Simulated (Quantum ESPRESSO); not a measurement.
Cs2RbSbCl6, space group Fm-3m (No. 225):

```
CELL_PARAMETERS angstrom
      0.00000     5.79925     5.79925
      5.79925     0.00000     5.79925
      5.79925     5.79925     0.00000
ATOMIC_POSITIONS crystal
  Cs 0.75000 0.75000 0.75000
  Cs 0.25000 0.25000 0.25000
  Rb 0.50000 0.50000 0.50000
  Sb 0.00000 0.00000 0.00000
  Cl 0.77020 0.22980 0.22980
  Cl 0.22980 0.77020 0.77020
  Cl 0.22980 0.77020 0.22980
  Cl 0.77020 0.22980 0.77020
  Cl 0.22980 0.22980 0.77020
  Cl 0.77020 0.77020 0.22980
```
The cell comes from the Materials Project (a computed structure). It is Cs2RbSbCl6 in Fm-3m; whether this form has been observed was not checked. Stability against distortions was not tested.

```json
[
 {"site": "Cs", "Wyckoff letter": "c", "site symmetry": "-43m"},
 {"site": "Rb", "Wyckoff letter": "b", "site symmetry": "m-3m"},
 {"site": "Sb", "Wyckoff letter": "a", "site symmetry": "m-3m"},
 {"site": "Cl", "Wyckoff letter": "e", "site symmetry": "4mm"}
]
```

Cores are frozen. Against all-electron runs on small test molecules, this scheme's |Vzz| missed by −3 to −9 % on Cl.

Where does symmetry force the field gradient to vanish or to be axial, and what does the PAW reconstruction of the field gradient on a scalar-relativistic PBE ground state (a modified build of Quantum ESPRESSO, JTH datasets) give?


| site | by symmetry | Vzz (a.u.) | η_Q |
|---|---|---|---|
| Cs | vanishes (cubic site) | 0 | – |
| Rb | vanishes (cubic site) | 0 | – |
| Sb | vanishes (cubic site) | 0 | – |
| Cl | axial, η = 0 (an axis of order 3 or more) | 0.979 | 0.00 |
